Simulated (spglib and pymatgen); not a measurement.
```
CELL_PARAMETERS angstrom
      3.95193     0.00000     0.00000
      0.00000     3.95193     0.00000
      0.00000     0.00000    15.75036
ATOMIC_POSITIONS crystal
  Sr 0.00000 0.50000 0.18416
  Sr 0.50000 0.00000 0.81584
  Sr 0.00000 0.50000 0.41233
  Sr 0.50000 0.00000 0.58767
  Fe 0.50000 0.00000 0.30958
  Fe 0.00000 0.50000 0.69042
  Cu 0.00000 0.00000 0.00000
  Cu 0.50000 0.50000 0.00000
  S  0.50000 0.00000 0.08966
  S  0.00000 0.50000 0.91034
  O  0.00000 0.00000 0.28833
  O  0.50000 0.50000 0.28833
  O  0.50000 0.50000 0.71167
  O  0.00000 0.00000 0.71167
  O  0.50000 0.00000 0.43214
  O  0.00000 0.50000 0.56786
```

Q: Give the reciprocal lattice vectors (with 2π) and the volume of the Brillouin zone.

A: rows in 1/Å:
```
1.5899  0.0000  0.0000
0.0000  1.5899  0.0000
0.0000  0.0000  0.3989
```

Zone volume 1.008 Å⁻³.

Q: Reduce the Γ-centred 11×11×3 Monkhorst–Pack mesh by symmetry and time reversal: how many points are left?

A: 42 of 363.

Coordinates from mp-505312 of the Materials Project (computed, not measured). (spglib and pymatgen; tolerance 0.01 Å.)
